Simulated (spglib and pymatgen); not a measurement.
Simulated powder pattern, Fe Kα, λ = 1.93735 Å (kinematic, ideal powder, no thermal factors, no anomalous dispersion; the 14 strongest lines at most, above 1 %, up to 2θ = 90°):

| 2θ (°) | I/Imax (%) |
|---|---|
| 30.19 | 70 |
| 30.40 | 30 |
| 35.44 | 100 |
| 35.50 | 33 |
| 35.59 | 43 |
| 35.70 | 54 |
| 37.37 | 14 |
| 43.24 | 19 |
| 47.42 | 22 |
| 56.90 | 20 |
| 57.44 | 22 |
| 62.36 | 14 |
| 62.77 | 51 |
| 71.25 | 14 |

Which structure gives this pattern?
A) CsMgInF6, Imma (No. 74), a = 7.5171 Å, b = 7.8387 Å, c = 10.7792 Å, α = β = γ = 90.00°
B) CsVFeF6, Imma (No. 74), a = 7.4262 Å, b = 7.6218 Å, c = 10.7368 Å, α = β = γ = 90.00°
C) Cs2NaFeF6, R-3m, hexagonal axes (No. 166), a = b = 6.3715 Å, c = 31.0507 Å, α = β = 90.00°, γ = 120.00°
D) CsMgFeF6, Imma (No. 74), a = 7.3891 Å, b = 7.4842 Å, c = 10.5272 Å, α = β = γ = 90.00°

D, CsMgFeF6, Imma (No. 74), a = 7.3891 Å, b = 7.4842 Å, c = 10.5272 Å, α = β = γ = 90.00°

Other candidates: Cs2NaFeF6, DFT-relaxed, Materials Project mp-504611; CsVFeF6, DFT-relaxed, Materials Project mp-1228886; CsMgInF6, DFT-relaxed, Materials Project mp-1225951.

Coordinates from mp-1225928 of the Materials Project (computed, not measured). By spglib and pymatgen, symprec 0.01 Å.
